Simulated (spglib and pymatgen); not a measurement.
Space group C2/m (No. 12); a = 20.959 Å, b = 6.755 Å, c = 9.426 Å, α = γ = 90.00°, β = 108.47°

| atom | site | symmetry | x | y | z |
|---|---|---|---|---|---|
| La | 4i | m | 0.3474 | 0.0000 | 0.1616 |
| Tl | 4i | m | 0.0100 | 0.0000 | 0.2532 |
| Tl | 4i | m | 0.3133 | 0.0000 | 0.6733 |
| P | 4i | m | 0.4539 | 0.0000 | 0.5339 |
| P | 4i | m | 0.1648 | 0.0000 | 0.0687 |
| S | 4i | m | 0.0108 | 0.5000 | 0.2402 |
| S | 4i | m | 0.2337 | 0.0000 | 0.2788 |
| S | 8j | 1 | 0.0991 | 0.2541 | 0.5604 |
| S | 8j | 1 | 0.1037 | 0.2433 | 0.0412 |
| S | 4i | m | 0.2865 | 0.5000 | 0.0910 |

Task: List all atoms of the conventional cell.

Result: 48 atoms, in fractional coordinates:

```csv
atom,x,y,z
La,0.1526,0.5000,0.8384
La,0.3474,0.0000,0.1616
La,0.6526,0.0000,0.8384
La,0.8474,0.5000,0.1616
Tl,0.0100,0.0000,0.2532
Tl,0.4900,0.5000,0.7468
Tl,0.5100,0.5000,0.2532
Tl,0.9900,0.0000,0.7468
Tl,0.1867,0.5000,0.3267
Tl,0.3133,0.0000,0.6733
Tl,0.6867,0.0000,0.3267
Tl,0.8133,0.5000,0.6733
P,0.0461,0.5000,0.4661
P,0.4539,0.0000,0.5339
P,0.5461,0.0000,0.4661
P,0.9539,0.5000,0.5339
P,0.1648,0.0000,0.0687
P,0.3352,0.5000,0.9313
P,0.6648,0.5000,0.0687
P,0.8352,0.0000,0.9313
S,0.0108,0.5000,0.2402
S,0.4892,0.0000,0.7598
S,0.5108,0.0000,0.2402
S,0.9892,0.5000,0.7598
S,0.2337,0.0000,0.2788
S,0.2663,0.5000,0.7212
S,0.7337,0.5000,0.2788
S,0.7663,0.0000,0.7212
S,0.0991,0.2541,0.5604
S,0.0991,0.7459,0.5604
S,0.4009,0.2459,0.4396
S,0.4009,0.7541,0.4396
S,0.5991,0.2459,0.5604
S,0.5991,0.7541,0.5604
S,0.9009,0.2541,0.4396
S,0.9009,0.7459,0.4396
S,0.1037,0.2433,0.0412
S,0.1037,0.7567,0.0412
S,0.3963,0.2567,0.9588
S,0.3963,0.7433,0.9588
S,0.6037,0.2567,0.0412
S,0.6037,0.7433,0.0412
S,0.8963,0.2433,0.9588
S,0.8963,0.7567,0.9588
S,0.2135,0.0000,0.9090
S,0.2865,0.5000,0.0910
S,0.7135,0.5000,0.9090
S,0.7865,0.0000,0.0910
```

Coordinates from mp-1190334 of the Materials Project (computed, not measured). Worked out with spglib and pymatgen to 0.01 Å.
